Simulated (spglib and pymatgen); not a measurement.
FeNi₃: tetragonal, a = 3.5340 Å, b = 3.5340 Å, c = 7.0792 Å, α = 90.00°, β = 90.00°, γ = 90.00°.

Question: Compute d for (1 2 -2) and (1 -1 3) and their interplanar angle.

Answer: d(1 2 -2) = 1.443 Å, d(1 -1 3) = 1.716 Å, angle between normals 119.6°; both lie in the zone [4 -5 -3].

Question: Give the spacings of the planes (331) and (3 0 -1) and the angle between them.

Answer: d(331) = 0.827 Å, d(3 0 -1) = 1.162 Å, angle between normals 47.7°; both lie in the zone [-1 2 -3].

Question: Compute d for (3 -2 3) and (3 -2 2) and their interplanar angle.

Answer: d(3 -2 3) = 0.905 Å, d(3 -2 2) = 0.945 Å, angle between normals 7.1°; both lie in the zone [230].

The structure is the DFT-relaxed one (GGA, GGA+U or r2SCAN) of Materials Project entry mp-1007855. By spglib and pymatgen, symprec 0.01 Å.
